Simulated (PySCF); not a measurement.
Gas-phase reaction: 2 SnH₃Cl + Cl₂ ⇌ 2 SnH₂Cl₂ + 2 H

Energies from PySCF, thermal terms from the rigid-rotor harmonic-oscillator model, ideal gas at 1 bar. † marks an energy on the PBE0/def2-TZVP geometry and frequencies; other levels use their own. MP2 and CCSD(T) freeze the core. Open shells (unrestricted): H (multiplicity 2); the rest are closed-shell singlets. Sn: scalar-relativistic def2 core potential, no spin-orbit coupling. SnH₃Cl, SnH₂Cl₂: computed as isolated molecules; such fragments, hydroxides, amides, oligomers or adducts are transient or little studied in the gas. MP2 isn't extrapolated to the basis-set limit. CCSD(T) isn't extrapolated to the basis-set limit.

```
level                ΔH°(298 K), kJ
-------------------  --------------
CCSD(T)/def2-TZVPP†             103
HF/def2-TZVP†                   ___
MP2/def2-SVP†                    29
PBE/def2-SVP                    ___
ωB97X-V/def2-TZVP†               97
```

Some entries are withheld; supply them.


- HF/def2-TZVP†, ΔH°(298 K), kJ: -15
- PBE/def2-SVP, ΔH°(298 K), kJ: 84
